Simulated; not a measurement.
hydroxy(silylmethyl)silane (CH8OSi2), SMILES [SiH3]C[SiH2]O.

Geometry: r2SCAN-D4/def2-SVP. Other conformers were not sampled.

Two levels are set side by side: PBE/def2-SVPD and PBE0/def2-SVPD. Energy differences of separate SCF runs at the same geometry; the states with an electron removed or added have multiplicity 2 and 2. Differences are taken from unrounded values.

```json
[
 {"quantity": "vertical ionisation energy (eV)", "PBE0": "10.35", "PBE": "9.90", "PBE minus PBE0": "-0.45"},
 {"quantity": "vertical singlet–triplet gap (eV)", "PBE0": "6.67", "PBE": "6.10", "PBE minus PBE0": "-0.57"}
]
```
